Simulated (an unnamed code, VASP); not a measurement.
# Al2TeSe (Al2SeTe monolayer) in two plane-wave programs, part 2 of 2

One calculation is typed for both programs; each brings its own data sets. How far apart do they land? The structure shown is the start of the unnamed-code relaxation below; VASP solves that cell, so the two are compared at the walk's first step.

VASP 6.6.1 and the unnamed code.

So far: Starting point; the unnamed code: relaxation, PBE with D3(BJ).

### 3. VASP: single point, PBE with D3(BJ), start cell

Level of this step: PBE with D3(BJ); plane waves and PAW (Te, Al, Se) (VASP).

The same cell, functional, mesh and smearing now go to VASP, with its own data sets.

Lines of VASP's logs that name or quote its potential files are left out.

Input file INCAR:

```
SYSTEM = Al2TeSe
PREC = Accurate
ENCUT = 400
EDIFF = 1E-06
NELM = 120
ISMEAR = -1
SIGMA = 0.05
LREAL = .FALSE.
ALGO = Normal
GGA = PE
IVDW = 12
NBANDS = 15
LORBIT = 11
LWAVE = .FALSE.
LCHARG = .FALSE.
ISIF = 2
LDIPOL = .TRUE.
IDIPOL = 3
DIPOL = 0.5 0.5 0.503
LVHAR = .TRUE.
LASPH = .TRUE.
GGA_COMPAT = .FALSE.
EFERMI = MIDGAP
NELMDL = -8
```

Input file POSCAR:

```
Al2TeSe
1.0
    3.9468000000      0.0000000000      0.0000000000
   -1.9734000000      3.4180290000      0.0000000000
    0.0000000000      0.0000000000     40.1855160000
Te Al Se
1 2 1
Direct
    0.3333333333      0.6666666667      0.4429456623
    0.0000000000      0.0000000000      0.4751227781
    0.0000000000      0.0000000000      0.5353434805
    0.3333333333      0.6666666667      0.5570543377
```

Input file KPOINTS:

```
Automatic mesh
0
Gamma
12 12 1
0 0 0
```

Potentials, in the order of the species: Te, Al and Se (PBE family, release 64).

On the command line:

```
$ mpirun -np 1 vasp_std
```

Numbers of over 12 decimals in the logs are rounded to 6 here.

The program printed:

```text
[banner, memory and clock lines left out]
running    1 mpi-ranks, on    1 nodes
 distrk:  each k-point on    1 cores,    1 groups
 distr:  one band on    1 cores,    1 groups

 POSCAR found type information on POSCAR TeAlSe
 POSCAR found :  3 types and       4 ions
 LDA part: xc-table for (Slater+PW92), standard interpolation
 POSCAR, INCAR and KPOINTS ok, starting setup
 FFT: planning ... GRIDC
 FFT: planning ... GRID_SOFT
 FFT: planning ... GRID
 WAVECAR not read
 entering main loop
       N       E                     dE             d eps       ncg     rms          rms(c)
DAV:   1     0.113575479709E+03    0.11358E+03   -0.41527E+03   570   0.616E+02
DAV:   2    -0.952260093084E+00   -0.11453E+03   -0.10706E+03   954   0.120E+02
DAV:   3    -0.157571133722E+02   -0.14805E+02   -0.14661E+02   732   0.546E+01
DAV:   4    -0.162952057589E+02   -0.53809E+00   -0.53724E+00   780   0.131E+01
DAV:   5    -0.163139348736E+02   -0.18729E-01   -0.18728E-01   948   0.246E+00
DAV:   6    -0.163141358696E+02   -0.20100E-03   -0.20099E-03   826   0.241E-01
DAV:   7    -0.163141422909E+02   -0.64212E-05   -0.64209E-05   952   0.451E-02
DAV:   8    -0.163141423774E+02   -0.86502E-07   -0.86616E-07   714   0.514E-03    0.705E+00
DAV:   9    -0.160485981322E+02    0.26554E+00   -0.26984E-01   696   0.245E+00    0.401E+00
DAV:  10    -0.159525464289E+02    0.96052E-01   -0.33806E-01   801   0.288E+00    0.788E-01
DAV:  11    -0.159549823708E+02   -0.24359E-02   -0.24639E-02   794   0.896E-01    0.309E-01
DAV:  12    -0.159545636987E+02    0.41867E-03   -0.31460E-03   780   0.301E-01    0.176E-01
DAV:  13    -0.159542747158E+02    0.28898E-03   -0.10648E-03   787   0.173E-01    0.726E-02
DAV:  14    -0.159542603649E+02    0.14351E-04   -0.23078E-04   808   0.764E-02    0.307E-02
[...]
DAV:  19    -0.159545841947E+02   -0.49589E-04   -0.69771E-06   738   0.898E-03    0.189E-03
DAV:  20    -0.159546085888E+02   -0.24394E-04   -0.12826E-06   676   0.423E-03    0.138E-03
DAV:  21    -0.159546258800E+02   -0.17291E-04   -0.31479E-07   622   0.197E-03    0.649E-04
DAV:  22    -0.159546395461E+02   -0.13666E-04   -0.30317E-07   601   0.152E-03    0.687E-04
DAV:  23    -0.159546455140E+02   -0.59679E-05   -0.94336E-08   600   0.867E-04    0.340E-04
DAV:  24    -0.159546472370E+02   -0.17230E-05   -0.51017E-08   593   0.598E-04    0.367E-04
DAV:  25    -0.159546486945E+02   -0.14575E-05   -0.18549E-08   530   0.378E-04    0.124E-04
DAV:  26    -0.159546492982E+02   -0.60373E-06   -0.66959E-09   551   0.236E-04
   1 F= -.16886862E+02 E0= -.16886862E+02  d E =-.206899E-06
```

Parts of OUTCAR (step 3):

```text
ion  position               nearest neighbor table
   1  0.333  0.667  0.443-   2 2.62   2 2.62   2 2.62
   2  0.000  0.000  0.475-   3 2.42   1 2.62   1 2.62   1 2.62
   3  0.000  0.000  0.535-   2 2.42   4 2.44   4 2.44   4 2.44
   4  0.333  0.667  0.557-   3 2.44   3 2.44   3 2.44

  LATTYP: Found a hexagonal cell.
 ALAT       =     3.9468000000
 C/A-ratio  =    10.1817968988

 Subroutine GETGRP returns: Found  6 space group operations
 (whereof  6 operations were pure point group operations)

The static configuration has the point symmetry C_3v.

 Found     19 irreducible k-points:

   k-points           NKPTS =     19   k-points in BZ     NKDIM =     19   number of bands    NBANDS=     15

   dimension x,y,z NGX =    28 NGY =   28 NGZ =  270
   dimension x,y,z NGXF=    56 NGYF=   56 NGZF=  540

   ENCUT  =  400.0 eV  29.40 Ry    5.42 a.u.   6.44  6.44 65.53*2*pi/ulx,y,z

   NELECT =      18.0000    total number of electrons

 k-points in reciprocal lattice and weights: Automatic mesh
   0.00000000  0.00000000  0.00000000       0.007
   0.08333333  0.00000000  0.00000000       0.042
   0.16666667 -0.00000000  0.00000000       0.042
   0.25000000 -0.00000000  0.00000000       0.042
   0.33333333 -0.00000000  0.00000000       0.042
   0.41666667  0.00000000  0.00000000       0.042
   0.50000000 -0.00000000  0.00000000       0.021
   0.08333333  0.08333333  0.00000000       0.042
   0.16666667  0.08333333  0.00000000       0.083
[...]
0.33333333  0.25000000  0.00000000       0.083
   0.33333333  0.33333333  0.00000000       0.014

 dipolmoment           0.000000      0.000000     -0.012259 electrons x Angstroem

 average (electrostatic) potential at core
       1 -96.9394       2 -83.1666       3 -83.9418       4 -61.6407

 E-fermi :  -2.7267

 k-point     1 :       0.0000    0.0000    0.0000
  band No.  band energies     occupation
    ...
      5      -5.6856      2.00000
      6      -5.6856      2.00000
      7      -3.7115      2.00000
      8      -3.5594      2.00000
      9      -3.5594      2.00000
     10      -1.7451      0.00000
     11       0.0522      0.00000
     12       0.2340      0.00000
     13       0.2340      0.00000
     14       1.3016      0.00000
    ...

 k-point     2 :       0.0833    0.0000    0.0000
  band No.  band energies     occupation
    ...
      5      -6.0456      2.00000
      6      -5.7658      2.00000
      7      -4.1609      2.00000
      8      -3.6900      2.00000
      9      -3.5377      2.00000
     10      -1.4166      0.00000
     11      -0.0367      0.00000
     12       0.4012      0.00000
     13       0.5212      0.00000
     14       1.3061      0.00000
    ...

 k-point     3 :       0.1667   -0.0000    0.0000
  band No.  band energies     occupation
    ...
      5      -6.1179      2.00000
      6      -5.9678      2.00000
      7      -5.1779      2.00000
      8      -4.0010      2.00000
      9      -3.4580      2.00000
     10      -1.0709      0.00000
     11      -0.2716      0.00000
     12       0.7756      0.00000
     13       0.7954      0.00000
     14       1.4358      0.00000
    ...

 Edisp (eV)   -0.93221

  Total       1.22070     1.22070     4.20048     0.00000     0.00000    -0.00000
  in kB       3.60768     3.60768    12.41420     0.00000     0.00000    -0.00000
  external pressure =        6.54 kB  Pullay stress =        0.00 kB

  energy-cutoff  :      400.00
  volume of cell :      542.11
      direct lattice vectors                 reciprocal lattice vectors
     3.946800000  0.000000000  0.000000000     0.253369819  0.146283136  0.000000000
    -1.973400000  3.418029000  0.000000000     0.000000000  0.292566271  0.000000000
     0.000000000  0.000000000 40.185516000     0.000000000  0.000000000  0.024884588

 POSITION                                       TOTAL-FORCE (eV/Angst)
 -----------------------------------------------------------------------------------
     -0.00000      2.27869     17.80000         0.000000      0.000000     -0.435776
      0.00000      0.00000     19.09305         0.000000      0.000000     -0.660978
      0.00000      0.00000     21.51305         0.000000      0.000000     -0.051134
     -0.00000      2.27869     22.38552        -0.000000     -0.000000      1.147889
 -----------------------------------------------------------------------------------
    total drift:                                0.000000      0.000000      0.000040

  FREE ENERGIE OF THE ION-ELECTRON SYSTEM (eV)
  ---------------------------------------------------
  free  energy   TOTEN  =       -16.8868621729 eV

  energy  without entropy=      -16.8868619660  energy(sigma->0) =      -16.88686207

 vacuum level on the upper side and lower side of the slab         1.769         1.933

 total charge
# of ion       s       p       d       tot
------------------------------------------
    1        1.368   2.092   0.032   3.492
    2        0.437   0.379   0.000   0.816
    3        0.425   0.359   0.000   0.785
    4        1.443   2.460   0.024   3.927
--------------------------------------------------
tot          3.674   5.291   0.056   9.021

[... 3 further parts left out ...]
```

### 4. Side by side

Known differences besides the potentials themselves: the unnamed code cuts the interaction across the vacuum, VASP repeats the sheet with a dipole correction (LDIPOL); the data sets hold 38 valence electrons in the unnamed code (on its PAW soft_1 files) and 18 in VASP; the cutoff is 420 eV in the unnamed code and 400 eV in VASP. Total energies have different zeros and are not compared.

Forces (eV/Å; atoms numbered as in POSCAR):

| atom | unnamed code x, y, z | VASP x, y, z |
| --- | --- | --- |
| Te1 | 0.000, 0.000, -0.410 | 0.000, 0.000, -0.436 |
| Al2 | 0.000, 0.000, -0.682 | 0.000, 0.000, -0.661 |
| Al3 | 0.000, 0.000, -0.050 | 0.000, 0.000, -0.051 |
| Se4 | 0.000, 0.000, 1.142 | 0.000, 0.000, 1.148 |

The forces differ by 9.7 meV/Å r.m.s., which is 2.4 % of the r.m.s. force of 0.403 eV/Å (both taken over all components). Where the cell holds vacuum, a pressure given here is an average over it and none of the material.

### 5. Summary of results

| Quantity | Value |
| --- | --- |
| r.m.s. force difference (single point, PBE with D3(BJ), start cell) | 2.4 % of the r.m.s. force |

In words: The r.m.s. force difference is 2.4 % of the r.m.s. force (single point, PBE with D3(BJ), start cell), within the 3 % picked in this series as the mark of a large difference. The data sets hold unlike numbers of valence electrons (38 in the unnamed code and 18 in VASP), so part of the differences may come from the potentials. How closely two codes agree says nothing of how well the functional describes the real material.

[Lines on the potential files, build, host, timing and source positions are cut from VASP's logs without a mark.]

[Logs are printed without paths, hosts, clocks, repeated set-up lines and the standing remarks that a program may print on its own settings, such as how far it seeks lower states.]

[Hosts, paths, dates, database ids (printed as entryN), source tags and the programs' standing remarks are cut or masked in the printed files.]

[VASP runs that did not converge can be left out without a line of their own.]
